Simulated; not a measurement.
Worked example: self-consistent single point of a (111) slab of Ir (cut from a parent of space group no. 225; 5 atoms in the cell) in the unnamed code.

Level of theory: PBE (plane waves, PAW; the unnamed code).

```
CELL_PARAMETERS angstrom
      2.70171     0.00000     0.00000
      1.35086     2.33975     0.00000
      0.00000     0.00000    22.82371
ATOMIC_POSITIONS crystal
  Ir 0.33333 0.33333 0.30670
  Ir 0.66667 0.66667 0.40335
  Ir 0.00000 0.00000 0.50000
  Ir 0.33333 0.33333 0.59665
  Ir 0.66667 0.66667 0.69330
```

Reference input (self-consistent single point, DFT, PBE, plane waves, default PAW files): basis.ecutwfc = 420 eV; kpoints.mp_grid.grid = 13 13 1; hamiltonian.xc = pbe; hamiltonian.pseudopotentials = {kind: paw} (the program's default PAW files); scf.occupations.method = gaussian; scf.occupations.width = 0.1 eV. This run's input differs from it in these lines:

Input for the unnamed code:
```diff
@@ -12,3 +12,3 @@
 basis:
-  ecutwfc: 420.0 eV
+  ecutwfc: 355.0 eV
 kpoints:
```

Output (repeated stretches shortened):

```
SCF iter   1: F=—  HF=-59674.713188 eV  |F-HF|=—  |Δ(HF+E_count)|=         —  Δρ=1.16e-2  dr2=2.21e0  ethr=1.77e-3  ⟨swp⟩=8.2  Hψ=4652  notcnv=0  defer=4
all-band conjugate gradients solve this SCF's bands
preconditioner: auto → LDOS
SCF iter   2: F=—  HF=-59674.675459 eV  |F-HF|=—  |Δ(HF+E_count)|=   3.77e-2  Δρ=5.61e-3  dr2=4.52e-2  ethr=1.77e-3  ⟨swp⟩=1.2  Hψ=1247  notcnv=0  defer=14
   [... lines left out ...]
SCF iter   6: F=—  HF=-59674.669179 eV  |F-HF|=—  |Δ(HF+E_count)|=   5.71e-5  Δρ=4.24e-5  dr2=7.14e-6  ethr=6.70e-8  ⟨swp⟩=2.9  Hψ=1893  notcnv=0  defer=23
SCF iter   7: F=—  HF=-59674.669181 eV  |F-HF|=—  |Δ(HF+E_count)|=   1.95e-6  Δρ=2.98e-5  dr2=2.64e-6  ethr=8.40e-9  ⟨swp⟩=2.9  Hψ=1970  notcnv=0  defer=22
SCF iter   8: F=—  HF=-59674.669180 eV  |F-HF|=—  |Δ(HF+E_count)|=   5.34e-7  Δρ=9.49e-6  dr2=1.50e-7  ethr=3.10e-9  ⟨swp⟩=2.2  Hψ=1577  notcnv=0  defer=21
SCF iter   9: F=-59674.669180 eV  HF=-59674.669180 eV  |F-HF|=9.74e-9  |Δ(HF+E_count)|=   2.45e-9  Δρ=1.92e-6  dr2=1.39e-8  ethr=1.18e-10  ⟨swp⟩=11.5  Hψ=4728  notcnv=0
SCF 1 converged in 9 iterations: F = -59674.669180 eV  dr2 = 1.39e-8
Free energy (F): -59674.669180 eV
Internal energy: -59674.630780 eV  (E = F + TS)
E sigma→0 (E₀):  -59674.649980 eV
Entropy (-TS):   -0.038400 eV (-7.680 meV/atom)
Fermi energy:    9.806313 eV
--- Forces (eV/Å), atoms counted from 1 ---
  atom   1  Ir    -0.00000000    -0.00000000    -0.05709660
  atom   2  Ir    -0.00000000    -0.00000000    -0.43847019
  atom   3  Ir     0.00000000     0.00000000     0.00000000
  atom   4  Ir     0.00000000     0.00000000     0.43847019
  atom   5  Ir    -0.00000000     0.00000000     0.05709660
--- Stress (GPa, compression-positive) ---
        1.556419       0.000000      -0.000000
       -0.000000       1.556419       0.000000
       -0.000000       0.000000       2.706386
  P = ⅓ Tr σ = 1.9397 GPa (19.397 kbar)
  The stress holds the Pulay correction. Without it, at fixed plane waves, as pw.x and ABINIT print it: P = 1.3610 GPa
```

The run converged in 9 iterations. Against the reference run the free energy rises by 6.0 meV/atom and the largest force stays at 0.438 eV/Å.

The starting cell has typed, rounded lattice constants, without a prior relaxation at this level. The slab is cut from that crystal, and its faces are unrelaxed. Its lattice was rescaled by up to half a per cent. Spin-orbit coupling is off. Spin polarisation is off. The cutoff lies below the one recommended for these files.
